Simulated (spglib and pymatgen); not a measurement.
Simulated powder pattern, Cu Kα1, λ = 1.54056 Å (kinematic, ideal powder, no thermal factors, no anomalous dispersion; the 14 strongest lines at most, above 1 %, up to 2θ = 90°):

```json
[
 {"2θ (°)": "17.32", "I/Imax (%)": "45"},
 {"2θ (°)": "19.05", "I/Imax (%)": "34"},
 {"2θ (°)": "35.06", "I/Imax (%)": "100"},
 {"2θ (°)": "35.30", "I/Imax (%)": "81"},
 {"2θ (°)": "38.19", "I/Imax (%)": "38"},
 {"2θ (°)": "38.65", "I/Imax (%)": "21"},
 {"2θ (°)": "42.28", "I/Imax (%)": "26"},
 {"2θ (°)": "44.27", "I/Imax (%)": "28"},
 {"2θ (°)": "47.43", "I/Imax (%)": "47"},
 {"2θ (°)": "58.32", "I/Imax (%)": "24"},
 {"2θ (°)": "61.08", "I/Imax (%)": "24"},
 {"2θ (°)": "62.02", "I/Imax (%)": "38"},
 {"2θ (°)": "62.78", "I/Imax (%)": "25"},
 {"2θ (°)": "72.41", "I/Imax (%)": "21"}
]
```

Q: Which structure gives this pattern?
A. FeNi2BO5, Pbam (No. 55), a = 9.3256 Å, b = 12.3570 Å, c = 3.0366 Å, α = β = γ = 90.00°
B. CrNi2BO5, Pbam (No. 55), a = 9.3117 Å, b = 12.2405 Å, c = 3.0319 Å, α = β = γ = 90.00°
C. Cr2B(PO4)3, P6₃/m (No. 176), a = b = 8.0860 Å, c = 7.5278 Å, α = β = 90.00°, γ = 120.00°
D. AlNi2BO5, Pbam (No. 55), a = 9.2740 Å, b = 12.0988 Å, c = 2.9251 Å, α = β = γ = 90.00°

A: B, CrNi2BO5, Pbam (No. 55), a = 9.3117 Å, b = 12.2405 Å, c = 3.0319 Å, α = β = γ = 90.00°

Other candidates: AlNi2BO5, DFT-relaxed, Materials Project mp-1214877; Cr2B(PO4)3, DFT-relaxed, Materials Project mp-559723; FeNi2BO5, DFT-relaxed, Materials Project mp-21522.

Structure: Materials Project mp-1213761, relaxed with DFT. Worked out with spglib and pymatgen to 0.01 Å.
